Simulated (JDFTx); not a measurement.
An input for a modified build of JDFTx (Co(0001) with NH, vacuum; bohr, hartree) and the course of its log:

```
lattice \
  4.6714031502 2.3357015656 0.0000000000 \
  0.0000000000 4.0455537878 0.0000000000 \
  0.0000000000 0.0000000000 51.0226053649
coords-type Lattice
ion Co 0.0000000000 0.0000000000 -0.1489311110 1
ion Co 0.6666666670 0.6666666670 -0.0744655560 0
ion Co 0.0000000000 0.0000000000 0.0000000000 0
ion Co 0.6666666670 0.6666666670 0.0744655560 0
ion Co 0.0000000000 0.0000000000 0.1489311110 1
ion N 0.5000000000 0.0000000000 0.2059681480 1
ion H 0.5000000000 0.0000000000 0.2437459260 1
ion N 0.0000000000 -0.5000000000 -0.2059681480 1
ion H 0.0000000000 -0.5000000000 -0.2437459260 1
ion-species pseudo/co_pbe_v1.2.upf
ion-species pseudo/n_pbe_v1.2.upf
ion-species pseudo/h_pbe_v1.4.upf
elec-cutoff 20 100
elec-ex-corr gga-PBE
van-der-waals D3BJ
coulomb-interaction Slab 001
coulomb-truncation-embed 0 0 0
kpoint-folding 12 12 1
elec-smearing Fermi 0.004
elec-n-bands 67
spintype z-spin
elec-initial-magnetization 8.5 no
initial-magnetic-moments Co 1.7 1.7 1.7 1.7 1.7 N 0 0 H 0 0
electronic-scf nIterations 100 energyDiffThreshold 1e-07 mixFraction 0.3
ionic-minimize nIterations 25 energyDiffThreshold 1e-5 knormThreshold 4e-4
dump-name vac.$VAR
dump End State Ecomponents EigStats BandEigs Forces ElecDensity IonicPositions Fillings Kpoints Dtot
```

```
[the ionic steps are shown, and the last electronic cycles]
IonicMinimize: Iter:   0  F: -764.549852825374614  |grad|_K:  2.423e-02
IonicMinimize: Iter:   1  F: -764.558415709543965  |grad|_K:  1.768e-02  alpha:  1.000e+00  linmin: -8.631e-01
IonicMinimize: Iter:   2  F: -764.568953318705780  |grad|_K:  1.362e-02  alpha:  5.112e-01  linmin: -7.643e-01
IonicMinimize: 	Wolfe criterion not satisfied: alpha: 0.495748  (E-E0)/|gdotd0|: 1.18507  gdotd/gdotd0: 0.608127 (taking cubic step)
IonicMinimize: 	Wolfe criterion not satisfied: alpha: 0.026762  (E-E0)/|gdotd0|: 1.61773  gdotd/gdotd0: 1.20438 (taking cubic step)
IonicMinimize: 	Wolfe criterion not satisfied: alpha: 7.27033e-05  (E-E0)/|gdotd0|: 1.65007  gdotd/gdotd0: 1.22241 (taking cubic step)
IonicMinimize: 	Wolfe criterion not satisfied: alpha: 5.3387e-10  (E-E0)/|gdotd0|: 1.65016  gdotd/gdotd0: 1.22971 (taking cubic step)
IonicMinimize: 	Undoing step.
IonicMinimize: 	Step failed: resetting history.
IonicMinimize: Iter:   3  F: -764.537031331965295  |grad|_K:  1.588e-02  alpha:  2.879e-20
IonicMinimize: 	Wolfe criterion not satisfied: alpha: 1  (E-E0)/|gdotd0|: 0.401574  gdotd/gdotd0: 0.817241 (taking cubic step)
IonicMinimize: 	Wolfe criterion not satisfied: alpha: 0.144811  (E-E0)/|gdotd0|: 1.14014  gdotd/gdotd0: 0.934114 (taking cubic step)
IonicMinimize: 	Wolfe criterion not satisfied: alpha: 0.00278004  (E-E0)/|gdotd0|: 1.27453  gdotd/gdotd0: 0.970799 (taking cubic step)
IonicMinimize: 	Wolfe criterion not satisfied: alpha: 1.00884e-06  (E-E0)/|gdotd0|: 1.27717  gdotd/gdotd0: 0.952918 (taking cubic step)
IonicMinimize: 	Undoing step.
SCF: Cycle:  6   F: -764.531234160371127   dF: -5.043e-08   |Residual|: 1.527e-04   |deigs|: 2.135e-06
	FillingsUpdate:  mu: -0.068148256  nElectrons: 97.000000  magneticMoment: [ Abs: 3.24482  Tot: +0.74806 ]
SCF: Cycle:  7   F: -764.531234190800205   dF: -3.043e-08   |Residual|: 2.037e-04   |deigs|: 8.951e-06
SCF: Converged (|Delta E|<1.000000e-07 for 2 iters).
IonicMinimize: 	Step failed along negative gradient direction.
IonicMinimize: Ended unconverged: the gradient foretells a decrease by 2.1e-03. (Stopping)
```

This run gave no converged result. The electrons converged at the last geometry, but the relaxation ended without meeting its force or energy threshold; the structure isn't a minimum.
